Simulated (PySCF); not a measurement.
Gas-phase reaction: 3 SOF2 + 6 F2 = 3 SF6 + O3

Method: PySCF energies plus ideal-gas RRHO corrections (1 bar). Table values come from the NASA 1993 polynomials. After a fit of one offset per element over all species, the range-separated, M06-2X, PBE0/def2-QZVP and CCSD(T)/def2-TZVPP enthalpies, where run, lie to one side of the table for SOF2 (-46 kJ/mol), O3 (+19 kJ/mol): a fault of the table's entry, another state or a shared error of the levels is possible; this was not checked at source. 6-31G* has spherical d functions here. All species are closed-shell singlets. B3LYP is the form with VWN-RPA correlation. Strong static correlation: O3. The table's entry may be an old estimate for SOF2 (not checked at source).

B3LYP/6-31G* gives ΔH°(298 K) = -1569.1 kJ.

Problem. What does HF/6-31G* give, and where does the table lie?

Solution. HF/6-31G*: -1585.3 kJ. Table: -1887.9 kJ.
